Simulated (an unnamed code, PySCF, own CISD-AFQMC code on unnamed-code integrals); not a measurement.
Isomers of CH5BSi. Gas-phase values, no solvent. One relaxed conformer stands for each flexible species; it need not be the lowest. Strings in code marks are SMILES.

Quantity: electronic energy of isomers of CH5BSi relative to `[H]/B=C\[SiH3]`, in eV. The restricted reference of `B=[SiH]C` and `CB=[SiH2]` is unstable towards unrestricted orbitals. AFQMC values (own CISD-AFQMC code on the unnamed code integrals) carry a statistical error of up to ±0.014 eV (one standard error) and the bias of the phaseless constraint.

Level 1: composite: frozen-core CCSD(T) with HF/cc-pVQZ and the correlation energy extrapolated as X^-3 from cc-pVTZ and cc-pVQZ, plus phaseless AFQMC minus CCSD(T) in cc-pVDZ // B3LYP-D3(BJ)/def2-TZVP (unnamed code)
Level 2: frozen-core CCSD(T)/cc-pVDZ // B3LYP-D3(BJ)/def2-TZVP (unnamed code)
Level 3: PBE/cc-pVTZ // B3LYP-D3(BJ)/def2-TZVP (unnamed code)
Level 4: B3LYP/3-21G // B3LYP-D3(BJ)/def2-TZVP (PySCF)

```
species       level 1  level 2  level 3  level 4
------------  -------  -------  -------  -------
`BC=[SiH2]`     0.071   -0.042        ?   -0.135
`B=[SiH]C`       1.23        ?     1.11        ?
`B1C[SiH2]1`        ?    0.358    0.152    0.336
`CB=[SiH2]`      0.88     0.66     0.61    0.381
`C=B[SiH3]`     0.336        ?    0.229    0.061
```

Problem. Complete the blanks.

Solution. 
- `BC=[SiH2]`, level 3: -0.009
- `B=[SiH]C`, level 2: 1.13
- `B=[SiH]C`, level 4: 0.79
- `B1C[SiH2]1`, level 1: 0.401
- `C=B[SiH3]`, level 2: 0.219
